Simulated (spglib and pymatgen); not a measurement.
## Na3WO4F in Pnma

Space group Pnma (No. 62); a = 5.7150 Å, b = 7.6514 Å, c = 13.0838 Å, α = β = γ = 90.00°

```tsv
atom	site	symmetry	x	y	z
Na	8d	1	0.2253	0.5417	0.1802
Na	4c	.m.	0.2236	0.2500	0.8923
W	4c	.m.	0.2116	0.2500	0.4157
O	8d	1	0.3137	0.0565	0.3488
O	4c	.m.	0.1736	0.7500	0.0450
O	4c	.m.	0.3925	0.2500	0.0794
F	4c	.m.	0.0025	0.2500	0.7304
```

Expand the sites to the full conventional cell.

36 atoms, in fractional coordinates:

| atom | x | y | z |
|---|---|---|---|
| Na | 0.2253 | 0.5417 | 0.1802 |
| Na | 0.2253 | 0.9583 | 0.1802 |
| Na | 0.2747 | 0.0417 | 0.6802 |
| Na | 0.2747 | 0.4583 | 0.6802 |
| Na | 0.7253 | 0.5417 | 0.3198 |
| Na | 0.7253 | 0.9583 | 0.3198 |
| Na | 0.7747 | 0.0417 | 0.8198 |
| Na | 0.7747 | 0.4583 | 0.8198 |
| Na | 0.2236 | 0.2500 | 0.8923 |
| Na | 0.2764 | 0.7500 | 0.3923 |
| Na | 0.7236 | 0.2500 | 0.6077 |
| Na | 0.7764 | 0.7500 | 0.1077 |
| W | 0.2116 | 0.2500 | 0.4157 |
| W | 0.2884 | 0.7500 | 0.9157 |
| W | 0.7116 | 0.2500 | 0.0843 |
| W | 0.7884 | 0.7500 | 0.5843 |
| O | 0.1863 | 0.5565 | 0.8488 |
| O | 0.1863 | 0.9435 | 0.8488 |
| O | 0.3137 | 0.0565 | 0.3488 |
| O | 0.3137 | 0.4435 | 0.3488 |
| O | 0.6863 | 0.5565 | 0.6512 |
| O | 0.6863 | 0.9435 | 0.6512 |
| O | 0.8137 | 0.0565 | 0.1512 |
| O | 0.8137 | 0.4435 | 0.1512 |
| O | 0.1736 | 0.7500 | 0.0450 |
| O | 0.3264 | 0.2500 | 0.5450 |
| O | 0.6736 | 0.7500 | 0.4550 |
| O | 0.8264 | 0.2500 | 0.9550 |
| O | 0.1075 | 0.7500 | 0.5794 |
| O | 0.3925 | 0.2500 | 0.0794 |
| O | 0.6075 | 0.7500 | 0.9206 |
| O | 0.8925 | 0.2500 | 0.4206 |
| F | 0.0025 | 0.2500 | 0.7304 |
| F | 0.4975 | 0.7500 | 0.2304 |
| F | 0.5025 | 0.2500 | 0.7696 |
| F | 0.9975 | 0.7500 | 0.2696 |

Coordinates from mp-555842 of the Materials Project (computed, not measured). By spglib and pymatgen, symprec 0.01 Å.
